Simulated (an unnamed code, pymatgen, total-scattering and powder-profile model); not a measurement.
## Polymorphs of BeCd₃ by powder diffraction

Calculated pattern (pymatgen): kinematic powder X-ray diffraction, neutral independent atoms without anomalous dispersion, Lorentz-polarisation factor of an unpolarised beam without monochromator, isotropic B of 1.03 Å² (Cd) and 1.74 Å² (Be).

Reference patterns for X-rays of λ = 0.3542 Å (the strongest 22 lines at most, each phase's strongest in the range = 100):

A. BeCd3: I4/mmm, a = 4.207 Å, c = 8.359 Å, 8 atoms in the cell, 7.77 g/cm³.

```csv
2θ (°),d (Å),I,hkl
4.86,4.1793,9.6,002
5.40,3.7576,29.8,101
6.83,2.9745,8.4,110
8.38,2.4234,100.0,112
8.74,2.3229,8.6,103
9.66,2.1033,33.0,200
9.72,2.0896,16.2,004
10.82,1.8788,4.5,202
11.07,1.8353,8.4,211
11.89,1.7099,3.3,114
13.04,1.5591,4.9,213
13.09,1.5535,2.4,105
13.68,1.4873,10.6,220
13.72,1.4824,20.9,204
14.52,1.4012,1.7,222
14.61,1.3931,0.4,006
14.72,1.3829,1.6,301
15.30,1.3302,1.4,310
```

B. BeCd3: Fm-3m, a = 6.688 Å, 16 atoms in the cell, 7.69 g/cm³.

d 3.861 Å (23, 111), d 3.344 Å (12, 200), d 2.365 Å (100, 220), d 2.017 Å (12, 311), d 1.931 Å (3.5, 222), d 1.672 Å (17, 400), d 1.534 Å (5.0, 331), d 1.495 Å (4.5, 420), d 1.365 Å (33, 422), d 1.287 Å (3.5, 511+333)

C. BeCd3: P6_3/mmc, a = 5.688 Å, c = 5.321 Å, 8 atoms in the cell, 7.71 g/cm³.

| 2θ (°) | d (Å) | I | hkl |
| --- | --- | --- | --- |
| 4.12 | 4.9260 | 9.9 | 100 |
| 5.62 | 3.6148 | 36.3 | 101 |
| 7.14 | 2.8440 | 12.5 | 110 |
| 7.63 | 2.6606 | 36.5 | 002 |
| 8.25 | 2.4630 | 22.0 | 200 |
| 8.68 | 2.3409 | 3.1 | 102 |
| 9.09 | 2.2352 | 100.0 | 201 |
| 10.46 | 1.9429 | 8.5 | 112 |
| 10.92 | 1.8618 | 2.5 | 210 |
| 11.25 | 1.8074 | 17.3 | 202 |
| 11.57 | 1.7574 | 8.3 | 211 |
| 12.18 | 1.6688 | 4.1 | 103 |
| 12.38 | 1.6420 | 2.5 | 300 |
| 13.33 | 1.5254 | 2.6 | 212 |
| 14.14 | 1.4393 | 23.8 | 203 |
| 14.31 | 1.4220 | 15.2 | 220 |
| 14.56 | 1.3973 | 2.8 | 302 |
| 14.90 | 1.3662 | 0.5 | 310 |
| 15.30 | 1.3303 | 4.0 | 004 |
| 15.38 | 1.3233 | 3.6 | 311 |
| 15.85 | 1.2843 | 0.4 | 104 |
| 15.85 | 1.2842 | 2.7 | 213 |

All phases are invented structures, not known compounds.

Simulated profile: kinematic lines, pseudo-Voigt shape with a Gaussian part from the instrument and a Lorentzian part 0.9λ/(D cos θ) + 4ε tan θ from the sample; no absorption or asymmetry.

The scan: Mo Kα1+Kα2 X-rays, λ = 0.709319 Å (Kα1); 2° to 40° in steps of 0.013°; instrument width H² = U tan²θ + V tan θ + W with U = 0.00524, V = -0.00239, W = 0.0066 deg²; strongest peak 10000 counts, Poisson noise, background 1 % of it at low angle. Picked peaks:

```
2θ (°)  height
10.552    29.4
12.181    14.7
17.255   100.0
20.264    11.4
21.185     3.2
24.494    14.9
26.740     4.2
27.445     3.8
30.113    25.2
30.302    14.2
32.013     2.5
32.175     1.5
34.915     6.7
35.123     3.6
36.565     2.2
37.097     1.5
39.198     8.0
39.445     4.3
```

Some picked peaks are Kα2 partners.

Q: Which form is this?

B (BeCd3, Fm-3m): its lines 111 (d = 3.861 Å) at 10.55°, 200 (d = 3.344 Å) at 12.18°, 311 (d = 2.017 Å) at 20.26° and 620 (d = 1.057 Å) at 39.20° stand free of the others.

The sample is form B alone (crystallites of 200 nm and microstrain 0.001).

Measured cost of this study's runs, whether or not they are used above (BeCd3), all on 4 threads of AMD EPYC 9B45 (Zen 5), shared host:

| program | run | level | atoms | k-mesh | cutoff | runs | wall time |
| --- | --- | --- | --- | --- | --- | --- | --- |
| pymatgen | X-ray powder pattern | – | – | – | – | 3 | 0.84 to 0.85 s each |
| unnamed code | cell relaxation | r2SCAN | 4 | 9×9×9 | 500 eV | 1 | 12 s |
| unnamed code | cell relaxation | r2SCAN | 4 | 7×7×7 | 500 eV | 1 | 4 s |
| unnamed code | cell relaxation | r2SCAN | 8 | 5×5×6 | 500 eV | 1 | 23 s |

[Logs are printed without paths, hosts, clocks, repeated set-up lines and the standing remarks that a program may print on its own settings, such as how far it seeks lower states.]

[A formula made up here can match a known compound.]
